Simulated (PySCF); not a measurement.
Gas-phase reaction: GaH3 + GaCl2 + H → 2 GaH2Cl

Energies from PySCF, thermal terms from the rigid-rotor harmonic-oscillator model, ideal gas at 1 bar. † marks an energy on the PBE0/def2-TZVP geometry and frequencies; other levels use their own. MP2 freezes the core. 6-31G* has spherical d functions here. Open shells (unrestricted): GaCl2 (multiplicity 2), H (multiplicity 2); the rest are closed-shell singlets. B3LYP is the form with VWN-RPA correlation. Ga: all electrons, no relativistic terms. GaH3, GaCl2, GaH2Cl: computed as isolated molecules; such fragments, hydroxides, amides, oligomers or adducts are transient or little studied in the gas. MP2 isn't extrapolated to the basis-set limit.

B3LYP/def2-TZVP† gives ΔH°(298 K) = -328 kJ.

### Question
What do MP2/def2-SVP†, HF/6-31G*, MP2/def2-TZVPP† give?

### Answer
MP2/def2-SVP†: -320 kJ; HF/6-31G*: -260 kJ; MP2/def2-TZVPP†: -332 kJ. For scale, ΔH°(298 K) is -328 kJ at this level, -338 kJ at ωB97M-V/def2-TZVP†, and runs from -371 to -260 kJ over the 20 levels computed.
